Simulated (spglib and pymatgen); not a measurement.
Space group P-6m2 (No. 187); a = b = 4.6965 Å, c = 5.1774 Å, α = β = 90.00°, γ = 120.00°

| atom | site | symmetry | x | y | z |
|---|---|---|---|---|---|
| Ba | 1e | -6m2 | 0.6667 | 0.3333 | 0.0000 |
| Al | 1b | -6m2 | 0.0000 | 0.0000 | 0.5000 |
| Sn | 1d | -6m2 | 0.3333 | 0.6667 | 0.5000 |

**Question.** How many optical modes are there at Γ, of which symmetry, and which show in IR and Raman spectra?

**Answer.** Point group -6m2, 3 atoms in the primitive cell, 9 modes. Γ = 3E' + 3A2''. Acoustic: E' + A2''. IR active: 2E' + 2A2''. Raman active: 2E'. Silent: none. (Labels as in phonopy's character tables, standard setting.)

Structure: Materials Project mp-1227950, relaxed with DFT. Worked out with spglib and pymatgen to 0.01 Å.
